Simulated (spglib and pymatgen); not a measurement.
```cif
data_Bi2Br8Te4
_chemical_formula_sum 'Bi2 Te4 Br8'
_space_group_name_H-M_alt 'P-1'
_space_group_IT_number 2
_space_group_name_Hall '-P 1'
_cell_length_a 7.51446
_cell_length_b 8.04406
_cell_length_c 9.36347
_cell_angle_alpha 91.571
_cell_angle_beta 102.759
_cell_angle_gamma 94.762
loop_
_atom_site_label
_atom_site_type_symbol
_atom_site_symmetry_multiplicity
_atom_site_Wyckoff_symbol
_atom_site_fract_x
_atom_site_fract_y
_atom_site_fract_z
_atom_site_occupancy
Bi1 Bi 2 i 0.28746 0.08481 0.61284 1
Te1 Te 2 i 0.11593 0.45272 0.19808 1
Te2 Te 2 i 0.78180 0.35887 0.01152 1
Br1 Br 2 i 0.54231 0.58926 0.31118 1
Br2 Br 2 i 0.20896 0.07055 0.88138 1
Br3 Br 2 i 0.38206 0.06618 0.30270 1
Br4 Br 2 i 0.05296 0.75679 0.54026 1
```

Q: Decompose the zone-centre vibrations into irreducible representations and say which are IR or Raman active.

A: Point group -1, 14 atoms in the primitive cell, 42 modes. Γ = 21Ag + 21Au. Acoustic: 3Au. IR active: 18Au. Raman active: 21Ag. Silent: none. (Labels as in phonopy's character tables, standard setting.)

Structure: Materials Project mp-29127, relaxed with DFT. By spglib and pymatgen, symprec 0.01 Å.
